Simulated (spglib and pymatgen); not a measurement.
YAu2 in I4/mmm

Space group I4/mmm (No. 139); a = b = 3.723 Å, c = 9.031 Å, α = β = γ = 90.00°

```
atom  site  symmetry       x       y       z
----  ----  --------  ------  ------  ------
Y       2a     4/mmm  0.0000  0.0000  0.0000
Au      4e       4mm  0.0000  0.0000  0.3348
```

Task: List all atoms of the conventional cell.

Result: 6 atoms, in fractional coordinates:

```
atom       x       y       z
----  ------  ------  ------
Y     0.0000  0.0000  0.0000
Y     0.5000  0.5000  0.5000
Au    0.0000  0.0000  0.3348
Au    0.0000  0.0000  0.6652
Au    0.5000  0.5000  0.1652
Au    0.5000  0.5000  0.8348
```

The structure is the DFT-relaxed one (GGA, GGA+U or r2SCAN) of Materials Project entry mp-1018113. (spglib and pymatgen; tolerance 0.01 Å.)
